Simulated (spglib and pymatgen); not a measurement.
```
CELL_PARAMETERS angstrom
      5.54040    -5.88033     0.00000
      5.54040     5.88033     0.00000
     -2.67643     0.00000     4.99543
ATOMIC_POSITIONS crystal
  Y  0.59903 0.86615 0.73840
  Y  0.40097 0.13385 0.26160
  Y  0.13385 0.40097 0.76160
  Y  0.86615 0.59903 0.23840
  Si 0.22426 0.77574 0.75000
  Si 0.77574 0.22426 0.25000
  Si 0.48851 0.51149 0.75000
  Si 0.51149 0.48851 0.25000
  Si 0.78883 0.21117 0.75000
  Si 0.21117 0.78883 0.25000
  Si 0.05633 0.26569 0.16052
  Si 0.94367 0.73431 0.83948
  Si 0.73431 0.94367 0.33948
  Si 0.26569 0.05633 0.66052
  Rh 0.25930 0.53826 0.37386
  Rh 0.74070 0.46174 0.62614
  Rh 0.46174 0.74070 0.12614
  Rh 0.53826 0.25930 0.87386
  Rh 0.00229 0.99771 0.25000
  Rh 0.99771 0.00229 0.75000
```

### Question
Write the same structure as an XYZ file.

### Answer

```xyz
20
Lattice="5.5404 -5.8803 0.0000 5.5404 5.8803 0.0000 -2.6764 0.0000 4.9954" Properties=species:S:1:pos:R:3 pbc="T T T"
Y      6.1414     1.5708     3.6886
Y      2.2630    -1.5708     1.3068
Y      0.9247     1.5708     3.8045
Y      7.4796    -1.5708     1.1909
Si     3.5331     3.2429     3.7466
Si     4.8713    -3.2429     1.2489
Si     3.5331     0.1351     3.7466
Si     4.8713    -0.1351     1.2489
Si     3.5331    -3.3968     3.7466
Si     4.8713     3.3968     1.2489
Si     1.3545     1.2311     0.8019
Si     7.0499    -1.2311     4.1936
Si     8.3881     1.2311     1.6958
Si     0.0163    -1.2311     3.2996
Rh     3.4182     1.6404     1.8676
Rh     4.9862    -1.6404     3.1278
Rh     6.3244     1.6404     0.6301
Rh     2.0800    -1.6404     4.3653
Rh     4.8713     5.8534     1.2489
Rh     3.5331    -5.8534     3.7466
```

Coordinates from mp-9882 of the Materials Project (computed, not measured). (spglib and pymatgen; tolerance 0.01 Å.)
